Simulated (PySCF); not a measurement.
C₄H₇BO, SMILES C1(C)CB(O)C=1.

Coordinates come from a PBE0-D3(BJ)/def2-SVP optimisation. This is a generated structure with no PubChem entry under its InChIKey; it may be hypothetical. One conformer was computed; it need not be the lowest.

The numbers are results of PBE/def2-TZVP (PySCF), not measurements.

The molecule is in vacuum.

```json
{
 "total_energy": "-256.49152 hartree",
 "point_group": "Cs",
 "highest_occupied_level": "-6.19 eV",
 "lowest_empty_level": "-1.41 eV",
 "orbital_gap": "4.78 eV",
 "dipole_moment": "1.51 D",
 "quadrupole, principal values (traceless, Buckingham form, about the centre of nuclear charge)": "-5.88, -2.41, 8.29 D·Å",
 "mean_static_polarisability": "65.9 bohr³ (9.76 Å³)",
 "polarisability_principal_values": "46.6, 66.7, 84.3 bohr³"
}
```
